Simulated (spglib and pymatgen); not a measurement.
## Ti$_{5}$TlS$_{8}$: one structure

Space group C2/m (No. 12); a = 17.7775 Å, b = 3.4460 Å, c = 8.9301 Å, α = γ = 90.00°, β = 104.54°

| atom | site | symmetry | x | y | z |
|---|---|---|---|---|---|
| Ti | 4i | m | 0.2931 | 0.5000 | 0.1492 |
| Ti | 4i | m | 0.1636 | 0.0000 | 0.4921 |
| Ti | 2d | 2/m | 0.0000 | 0.5000 | 0.5000 |
| Tl | 2a | 2/m | 0.0000 | 0.0000 | 0.0000 |
| S | 4i | m | 0.0759 | 0.0000 | 0.6629 |
| S | 4i | m | 0.3380 | 0.0000 | 0.0039 |
| S | 4i | m | 0.0883 | 0.5000 | 0.3291 |
| S | 4i | m | 0.2583 | 0.0000 | 0.3314 |

**Question.** Which reflections appear in the electron diffraction pattern down [101]?

**Answer.** one of each Friedel pair, out to 0.69 1/Å (kinematic intensities, thin crystal, no double diffraction; above 0.5 % of the strongest):

```json
[
 {"hkl": "2 0 -2", "g (1/Å)": "0.231", "d (Å)": "4.322", "I (%)": "0.8"},
 {"hkl": "3 1 -3", "g (1/Å)": "0.452", "d (Å)": "2.210", "I (%)": "78"},
 {"hkl": "3 -1 -3", "g (1/Å)": "0.452", "d (Å)": "2.210", "I (%)": "78"},
 {"hkl": "020", "g (1/Å)": "0.580", "d (Å)": "1.723", "I (%)": "100"},
 {"hkl": "2 2 -2", "g (1/Å)": "0.625", "d (Å)": "1.600", "I (%)": "0.5"},
 {"hkl": "2 -2 -2", "g (1/Å)": "0.625", "d (Å)": "1.600", "I (%)": "0.5"},
 {"hkl": "5 1 -5", "g (1/Å)": "0.647", "d (Å)": "1.545", "I (%)": "1.2"},
 {"hkl": "5 -1 -5", "g (1/Å)": "0.647", "d (Å)": "1.545", "I (%)": "1.2"},
 {"hkl": "6 0 -6", "g (1/Å)": "0.694", "d (Å)": "1.441", "I (%)": "5.2"}
]
```

Structure: Materials Project mp-1101049, relaxed with DFT. By spglib and pymatgen, symprec 0.01 Å.
